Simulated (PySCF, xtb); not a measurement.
C₃H₁₀N₂Si, SMILES NC/C=N/C[SiH3].

GFN2-xTB (xtb 6.7.1) at its own geometry gives an orbital gap of 3.74 eV and a dipole moment of 0.37 D.

Geometry: B3LYP-D3(BJ)/def2-SVP. The structure was generated by enumeration; whether it is a known compound was not checked. One conformer was computed; it need not be the lowest.

Q: What does PBE0/def2-TZVP (PySCF) give? (The exact figures need the calculation; the answer reports its results.)

A: gap 6.85 eV (levels -7.18 and -0.33 eV), dipole 1.22 D.
